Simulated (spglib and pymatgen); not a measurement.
## KLiMnPCO₇ in P2₁

Space group P2₁ (No. 4); a = 5.396 Å, b = 6.317 Å, c = 9.993 Å, α = γ = 90.00°, β = 91.63°

| atom | site | symmetry | x | y | z |
|---|---|---|---|---|---|
| K | 2a | 1 | 0.2347 | 0.4243 | 0.7571 |
| Li | 2a | 1 | 0.7700 | 0.4140 | 0.1162 |
| Mn | 2a | 1 | 0.2263 | 0.2830 | 0.3622 |
| P | 2a | 1 | 0.2938 | 0.7776 | 0.4416 |
| C | 2a | 1 | 0.2663 | 0.2339 | 0.0972 |
| O | 2a | 1 | 0.2291 | 0.1772 | 0.9761 |
| O | 2a | 1 | 0.0721 | 0.2687 | 0.1741 |
| O | 2a | 1 | 0.4808 | 0.2584 | 0.1549 |
| O | 2a | 1 | 0.2329 | 0.5886 | 0.3455 |
| O | 2a | 1 | 0.2369 | 0.9724 | 0.3490 |
| O | 2a | 1 | 0.1480 | 0.7735 | 0.5700 |
| O | 2a | 1 | 0.4198 | 0.2785 | 0.5265 |

Question: List all atoms of the conventional cell.

Answer: 24 atoms, in fractional coordinates:

| atom | x | y | z |
|---|---|---|---|
| K | 0.2347 | 0.4243 | 0.7571 |
| K | 0.7653 | 0.9243 | 0.2429 |
| Li | 0.2300 | 0.9140 | 0.8838 |
| Li | 0.7700 | 0.4140 | 0.1162 |
| Mn | 0.2263 | 0.2830 | 0.3622 |
| Mn | 0.7737 | 0.7830 | 0.6378 |
| P | 0.2938 | 0.7776 | 0.4416 |
| P | 0.7062 | 0.2776 | 0.5584 |
| C | 0.2663 | 0.2339 | 0.0972 |
| C | 0.7337 | 0.7339 | 0.9028 |
| O | 0.2291 | 0.1772 | 0.9761 |
| O | 0.7709 | 0.6772 | 0.0239 |
| O | 0.0721 | 0.2687 | 0.1741 |
| O | 0.9279 | 0.7687 | 0.8259 |
| O | 0.4808 | 0.2584 | 0.1549 |
| O | 0.5192 | 0.7584 | 0.8451 |
| O | 0.2329 | 0.5886 | 0.3455 |
| O | 0.7671 | 0.0886 | 0.6545 |
| O | 0.2369 | 0.9724 | 0.3490 |
| O | 0.7631 | 0.4724 | 0.6510 |
| O | 0.1480 | 0.7735 | 0.5700 |
| O | 0.8520 | 0.2735 | 0.4300 |
| O | 0.4198 | 0.2785 | 0.5265 |
| O | 0.5802 | 0.7785 | 0.4735 |

Coordinates from mp-761124 of the Materials Project (computed, not measured). Analysis: spglib and pymatgen, 0.01 Å.
